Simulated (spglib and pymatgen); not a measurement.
Simulated powder pattern, Cu Kα, λ = 1.54184 Å (kinematic, ideal powder, no thermal factors, no anomalous dispersion; the 14 strongest lines at most, above 1 %, up to 2θ = 90°):

| 2θ (°) | I/Imax (%) |
|---|---|
| 11.88 | 13 |
| 24.52 | 20 |
| 30.39 | 57 |
| 32.27 | 100 |
| 39.03 | 12 |
| 43.51 | 14 |
| 43.53 | 14 |
| 47.96 | 7.6 |
| 53.96 | 9.6 |
| 55.20 | 21 |
| 55.21 | 21 |
| 58.69 | 13 |
| 63.24 | 9.1 |
| 88.81 | 5.8 |

Problem. To which candidate does the pattern belong?
A. La4Br3ClO4, Amm2 (No. 38), a = 4.1585 Å, b = 8.3190 Å, c = 14.8937 Å, α = β = γ = 90.00°
B. LaGd3(ClO)4, Amm2 (No. 38), a = 3.9860 Å, b = 7.9700 Å, c = 13.8394 Å, α = β = γ = 90.00°
C. LaNb2ClO6, Pnma (No. 62), a = 9.9573 Å, b = 7.4082 Å, c = 8.4379 Å, α = β = γ = 90.00°
D. La2BrClO2, P4mm (No. 99), a = b = 4.1431 Å, c = 7.3054 Å, α = β = γ = 90.00°

Solution. A, La4Br3ClO4, Amm2 (No. 38), a = 4.1585 Å, b = 8.3190 Å, c = 14.8937 Å, α = β = γ = 90.00°

Other candidates: LaNb2ClO6, DFT-relaxed, Materials Project mp-554475; La2BrClO2, DFT-relaxed, Materials Project mp-1223223; LaGd3(ClO)4, DFT-relaxed, Materials Project mp-1222917.

Coordinates from mp-1223049 of the Materials Project (computed, not measured). By spglib and pymatgen, symprec 0.01 Å.
